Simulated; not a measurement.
Worked example: self-consistent single point of MnIr3 (P6_3/mmc, 8 atoms in the cell) in the unnamed code.

Computed with LDA (PW92), PAW files at level accurate made with PBE (plane waves; the unnamed code).

```yaml
crystal:
  lattice:
    - [5.47079, 0.00000, 0.00000]
    - [-2.73540, 4.73784, 0.00000]
    - [0.00000, 0.00000, 4.32908]
  atoms:
    - { symbol: Mn, position: [0.33333, 0.66667, 0.75000], spin: 4.0 }
    - { symbol: Mn, position: [0.66667, 0.33333, 0.25000], spin: 4.0 }
    - { symbol: Ir, position: [0.16817, 0.33634, 0.25000], spin: 1.0 }
    - { symbol: Ir, position: [0.83183, 0.66366, 0.75000], spin: 1.0 }
    - { symbol: Ir, position: [0.83183, 0.16817, 0.75000], spin: 1.0 }
    - { symbol: Ir, position: [0.16817, 0.83183, 0.25000], spin: 1.0 }
    - { symbol: Ir, position: [0.66366, 0.83183, 0.25000], spin: 1.0 }
    - { symbol: Ir, position: [0.33634, 0.16817, 0.75000], spin: 1.0 }
```
(The spins are starting values, not results.)

Reference input (self-consistent single point, DFT, LDA (PW92), plane waves, default PAW files made with PBE): basis.ecutwfc = 420 eV; kpoints.mp_grid.grid = 6 6 6; hamiltonian.xc = lda; hamiltonian.pseudopotentials = {kind: paw} (the program's default PAW files); magnetization.spin_polarized = true; scf.occupations.method = cold; scf.occupations.width = 0.1 eV. This run's input differs from it in these lines:

Input for the unnamed code:
```diff
@@ -15,4 +15,2 @@
     - { symbol: Ir, position: [0.336340, 0.168170, 0.750000], spin: 1.0 }
-basis:
-  ecutwfc: 420.0
 kpoints:
@@ -21,3 +19,3 @@
   xc: lda
-  pseudopotentials: { kind: paw }
+  pseudopotentials: { kind: paw, level: accurate }
 magnetization:
```

Output (repeated stretches shortened):

```
SCF iter   1: F=—  HF=-135197.291161 eV  |F-HF|=—  |Δ(HF+E_count)|=         —  Δρ=1.39e-1 (↑1.06e-1 ↓1.39e-1)  dr2=3.04e1  dr2_m=1.18e1  M=3.145 μB ∫|m|=3.475 μB  β_m=0.30  ethr=3.10e-3  ⟨swp⟩=6.3  Hψ=34632  notcnv=0  defer=138
Mixer restart at iter 1: flushing history
all-band conjugate gradients solve this SCF's bands
preconditioner: auto → Kerker (q_TF=auto, 3.043 Å⁻¹)
   [... lines left out ...]
SCF iter  16: F=—  HF=-135191.956231 eV  |F-HF|=—  |Δ(HF+E_count)|=   2.20e-6  S|Δr|=    0.00e0  Δρ=1.05e-5 (↑1.05e-5 ↓1.03e-5)  dr2=2.41e-7  dr2_m=4.74e-8  M=3.339 μB ∫|m|=4.796 μB  β_m=0.51  ethr=2.09e-10  ⟨swp⟩=3.0  Hψ=13460  notcnv=0  defer=1028
SCF iter  17: F=-135191.956231 eV  HF=-135191.956231 eV  |F-HF|=8.12e-9  |Δ(HF+E_count)|=   6.09e-8  S|Δr|=    0.00e0  Δρ=5.60e-6 (↑5.60e-6 ↓4.94e-6)  dr2=2.99e-8  dr2_m=1.57e-8  M=3.339 μB ∫|m|=4.795 μB  ethr=4.63e-11  ⟨swp⟩=11.7  Hψ=51862  notcnv=0
SCF 1 converged in 17 iterations: F = -135191.956231 eV  dr2 = 2.99e-8
Stability not checked (fill_not_monotonic)
Magnetization: 3.3386 μB (109.6693 up, 106.3307 down)
Absolute magnetization: 4.7936 μB (∫|ρ↑−ρ↓|, with the PAW one-centre terms)
Spin contamination: 0.6155 ħ² per cell (⟨S²⟩ above its minimum at these occupations)
Per-site moments (μB) at R_I (Å): [(1.9694758918759554, 1.1018129659459261), (1.9694758918759558, 1.1018129659459261), (-0.08892627067665101, 1.1018129659459264), (-0.08892627067665133, 1.1018129659459264), (-0.08892627067665153, [...]
Free energy (F): -135191.956231 eV
Internal energy: -135191.949303 eV  (E = F + TS)
   [... lines left out ...]
Fermi energy:    26.691570 eV
   [... lines left out ...]
  atom   8  Ir     0.21644747     0.12496601     0.00000000
--- Stress (GPa, compression-positive) ---
      -21.883050       0.000000       0.000000
       -0.000000     -21.883050       0.000000
        0.000000       0.000000     -19.907462
  P = ⅓ Tr σ = -21.2245 GPa (-212.245 kbar)
  The stress holds the Pulay correction. Without it, at fixed plane waves, as pw.x and ABINIT print it: P = -21.2327 GPa
```

The run converged in 17 iterations. Against the reference run the pressure goes from -21.34 to -21.22 GPa, the largest force moves little (0.248 to 0.250 eV/Å) and the size of the net moment stays at 0.42 μB/atom. The full log also holds: “WARN basis.ecutwfc = 780 eV, the default”.

The starting cell comes from a database of computed structures (which also holds hypothetical and non-ambient phases and stackings), without a prior relaxation at this level. The magnetic order is the one reached from the typed start; others were not searched systematically. With a pressure of about -21 GPa the cell is away from its equilibrium volume at this level. The unnamed code's pressure includes its estimate of the finite-basis (Pulay) stress.

Cost on one core of a shared machine: roughly 4 min.
